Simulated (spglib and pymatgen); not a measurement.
**Bi₂O₃ in Pccn**

Space group Pccn (No. 56); a = 5.055 Å, b = 12.634 Å, c = 5.569 Å, α = β = γ = 90.00°

| atom | site | symmetry | x | y | z |
|---|---|---|---|---|---|
| Bi | 8e | 1 | 0.0386 | 0.1261 | 0.1815 |
| O | 8e | 1 | 0.3868 | 0.0584 | 0.3234 |
| O | 4c | ..2 | 0.2500 | 0.2500 | 0.4804 |

Question: What layers does a cut along (001) meet, and what is the surface unit cell?

Answer: Surface mesh 5.055 Å × 12.634 Å, angle 90.0°, area 63.87 Å². The stacking repeats (up to a lateral shift) every 5.569 Å. Layers (atoms within 0.1 Å grouped), per mesh:

| layer | height (Å) | atoms | formal charge | gap to next (Å) |
|---|---|---|---|---|
| 1 | 0.01 | O2 Bi2 | +2 | 0.79 |
| 2 | 0.80 | Bi2 O2 | +2 | 0.89 |
| 3 | 1.69 | O | -2 | 0.22 |
| 4 | 1.91 | O | -2 | 0.89 |
| 5 | 2.80 | O2 Bi2 | +2 | 0.79 |
| 6 | 3.59 | Bi2 O2 | +2 | 0.89 |
| 7 | 4.48 | O | -2 | 0.22 |
| 8 | 4.69 | O | -2 | 0.89 |

With formal charges Bi +3, O -2: the layers are charged, but a repeat unit that starts at layer 2 has no dipole, Tasker type II (non-polar for that cut).

Structure: Materials Project mp-556549, relaxed with DFT. Analysis: spglib and pymatgen, 0.01 Å.
